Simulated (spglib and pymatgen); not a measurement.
## NdCrSe3: a form to analyse

Space group Pnma (No. 62); a = 8.1661 Å, b = 3.9563 Å, c = 13.7217 Å, α = 90.00°, β = 90.00°, γ = 90.00°

| atom | site | symmetry | x | y | z |
|---|---|---|---|---|---|
| Nd | 4c | .m. | 0.0945 | 0.2500 | 0.8282 |
| Cr | 4c | .m. | 0.3391 | 0.2500 | 0.0512 |
| Se | 4c | .m. | 0.0137 | 0.7500 | 0.3912 |
| Se | 4c | .m. | 0.3423 | 0.2500 | 0.4941 |
| Se | 4c | .m. | 0.1904 | 0.2500 | 0.2116 |

Q: List the spots of the zero-order Laue zone for the beam along [211].

A: one of each Friedel pair, out to 0.83 1/Å (kinematic intensities, thin crystal, no double diffraction; above 0.5 % of the strongest):

```tsv
hkl	g (1/Å)	d (Å)	I (%)
1 0 -2	0.190	5.253	0.8
0 1 -1	0.263	3.801	26
1 -1 -1	0.290	3.446	10
1 1 -3	0.356	2.810	100
2 0 -4	0.381	2.626	95
2 -1 -3	0.414	2.414	7.2
3 0 -6	0.571	1.751	2.5
1 2 -4	0.596	1.677	3.7
3 1 -7	0.678	1.476	3.7
3 -2 -4	0.690	1.450	24
4 -1 -7	0.751	1.331	13
4 0 -8	0.761	1.313	9.1
1 -3 1	0.772	1.296	1.9
0 3 -3	0.789	1.267	2.2
2 -3 -1	0.800	1.250	20
4 -2 -6	0.829	1.207	23
```

Coordinates from mp-864797 of the Materials Project (computed, not measured). Worked out with spglib and pymatgen to 0.01 Å.
